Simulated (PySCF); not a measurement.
H₄Si₂, charge -1, doublet, at a GFN2-xTB geometry of the parent state (a state made from the parent by changing its charge; the spin is typed, not shown lowest) (a gas-phase anion, which may not be bound at this level); BLYP/6-31G** run with PySCF.

Here is a job for PySCF.
```python
from pyscf import gto, scf, dft

mol = gto.Mole()
mol.atom = '''
    Si   -1.098179   -0.021639   -0.298193
    Si    1.097829    0.026866    0.299055
    H    -1.946044    1.007268    0.307748
    H    -1.781573   -1.311879   -0.202192
    H     1.940630   -1.064854   -0.189617
    H     1.791886    1.296283    0.071996
'''
mol.basis = '6-31g**'
mol.charge = -1
mol.spin = 1
mol.verbose = 4
mol.build()

mf = dft.ROKS(mol)
mf.xc = 'blyp'
mf.kernel()
```

The log (banner, timings and long lists left out):

```
PySCF version 2.14.0

[INPUT] verbose = 4
[INPUT] num. atoms = 6
[INPUT] num. electrons = 33
[INPUT] charge = -1
[INPUT] spin (= nelec alpha-beta = 2S) = 1
[INPUT] symmetry False subgroup None
[INPUT] Mole.unit = angstrom
[INPUT] Symbol           X                Y                Z      unit          X                Y                Z       unit  Magmom
[INPUT]  1 Si    -1.098179000000  -0.021639000000  -0.298193000000 AA   -2.075257545749  -0.040891783609  -0.563503102262 Bohr   0.0
[INPUT]  2 Si     1.097829000000   0.026866000000   0.299055000000 AA    2.074596141605   0.050769382063   0.565132046182 Bohr   0.0
[INPUT]  3 H     -1.946044000000   1.007268000000   0.307748000000 AA   -3.677490186353   1.903460654038   0.581559435383 Bohr   0.0
[INPUT]  4 H     -1.781573000000  -1.311879000000  -0.202192000000 AA   -3.366685040920  -2.479092018568  -0.382087504578 Bohr   0.0
[INPUT]  5 H      1.940630000000  -1.064854000000  -0.189617000000 AA    3.667259209115  -2.012282422648  -0.358324198562 Bohr   0.0
[INPUT]  6 H      1.791886000000   1.296283000000   0.071996000000 AA    3.386173786442   2.449619849930   0.136052722064 Bohr   0.0

nuclear repulsion = 76.0173328072072
number of shells = 28
number of NR pGTOs = 130
number of NR cGTOs = 56
basis = 6-31g**
ecp = {}

******** <class 'pyscf.dft.roks.ROKS'> ********
method = ROKS
initial guess = minao
damping factor = 0
level_shift factor = 0
DIIS = <class 'pyscf.scf.diis.CDIIS'>
diis_start_cycle = 1
diis_space = 8
diis_damp = 0
SCF conv_tol = 1e-09
SCF conv_tol_grad = None
SCF max_cycles = 50
direct_scf = True
direct_scf_tol = 1e-13
num. doubly occ = 16  num. singly occ = 1
XC library pyscf.dft.libxc version 7.1.2
    S. Lehtola, C. Steigemann, M. J. T. Oliveira, and M. A. L. Marques,  SoftwareX 7, 1–5 (2018)
XC functionals = blyp
    A. D. Becke,  Phys. Rev. A 38, 3098 (1988)
    C. Lee, W. Yang, and R. G. Parr,  Phys. Rev. B 37, 785 (1988)
    B. Miehlich, A. Savin, H. Stoll, and H. Preuss,  Chem. Phys. Lett. 157, 200 (1989)
radial grids:
    Treutler-Ahlrichs [JCP 102, 346 (1995); DOI:10.1063/1.469408] (M4) radial grids

becke partition: Becke, JCP 88, 2547 (1988); DOI:10.1063/1.454033
pruning grids: <function nwchem_prune>
grids dens level: 3
symmetrized grids: False
atomic radii adjust function: <function treutler_atomic_radii_adjust>
small_rho_cutoff = 0
Set gradient conv threshold to 3.16228e-05
tot grids = 77592
init E= -581.133282458421
  HOMO = -0.124779714638139  LUMO = -0.0326629722558551  gap/eV = 2.50662
cycle= 1 E= -581.24883391501  delta_E= -0.116  |g|= 0.214  |ddm|= 1.59
  HOMO = 0.138998359942395  LUMO = 0.227924471129862  gap/eV = 2.41980
cycle= 2 E= -581.254151090086  delta_E= -0.00532  |g|= 0.207  |ddm|= 0.725
  HOMO = 0.102867900614035  LUMO = 0.194825589355034  gap/eV = 2.50230
cycle= 3 E= -581.275595724164  delta_E= -0.0214  |g|= 0.0344  |ddm|= 0.354
  HOMO = 0.102492928126963  LUMO = 0.195056245897312  gap/eV = 2.51878
cycle= 4 E= -581.276094840468  delta_E= -0.000499  |g|= 0.00723  |ddm|= 0.0506
  HOMO = 0.102467359193044  LUMO = 0.194619070583107  gap/eV = 2.50758
cycle= 5 E= -581.276119112947  delta_E= -2.43e-05  |g|= 0.000709  |ddm|= 0.0101
  HOMO = 0.102375467431313  LUMO = 0.194654947210808  gap/eV = 2.51105
cycle= 6 E= -581.276119330461  delta_E= -2.18e-07  |g|= 8.9e-05  |ddm|= 0.00104
  HOMO = 0.102384687866895  LUMO = 0.194655204089205  gap/eV = 2.51081
cycle= 7 E= -581.276119333263  delta_E= -2.8e-09  |g|= 5.27e-05  |ddm|= 0.000278
  HOMO = 0.10238431977034  LUMO = 0.194654602189285  gap/eV = 2.51080
cycle= 8 E= -581.276119334736  delta_E= -1.47e-09  |g|= 7.27e-06  |ddm|= 9.77e-05
  HOMO = 0.102383886325184  LUMO = 0.194654599500052  gap/eV = 2.51081
cycle= 9 E= -581.276119334762  delta_E= -2.64e-11  |g|= 1.32e-06  |ddm|= 1.86e-05
  HOMO = 0.102384038917342  LUMO = 0.194654648124618  gap/eV = 2.51081
Extra cycle  E= -581.276119334754  delta_E= 8.19e-12  |g|= 3.47e-06  |ddm|= 8.73e-06
converged SCF energy = -581.276119334754
```
